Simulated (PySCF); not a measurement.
Gas-phase reaction: F + H = HF

Method: PySCF energies (xtb for GFN2) plus ideal-gas RRHO corrections (1 bar). 'Table' is the NASA 1993 thermochemical table (part measured, part estimated). † marks an energy on the PBE0/def2-TZVP geometry and frequencies; other levels use their own. 6-31G* has spherical d functions here. Open shells (unrestricted): F (multiplicity 2, electronic degeneracy 6), H (multiplicity 2); the rest are closed-shell singlets. GFN2 has no spin-polarisation term. Spin-orbit splitting is ignored; it lowers the true energy and changes the entropy of F. The harmonic model lacks anharmonicity and excited electronic states, which grow with temperature; levels with a mode under 35 cm⁻¹ are left out.

log10 K (1 bar standard state):

```
T (K)  table  BLYP/def2-TZVP†  GFN2-xTB  HF/6-31G*  HF/def2-TZVP†  PBE/def2-SVP
-----  -----  ---------------  --------  ---------  -------------  ------------
500     54.2             52.9      50.3       30.5           34.0          51.7
800     31.7             30.9      29.3       16.9           19.1          30.1
1600    12.8             12.4      11.5        5.3            6.4          12.0
1800    10.7             10.3       9.6        4.0            5.0          10.0
2500     5.9              5.6       5.1        1.1            1.8           5.4
```
Ten kJ in ΔG° is worth 1.04 decades in K at 500 K and 0.21 at 2500 K.
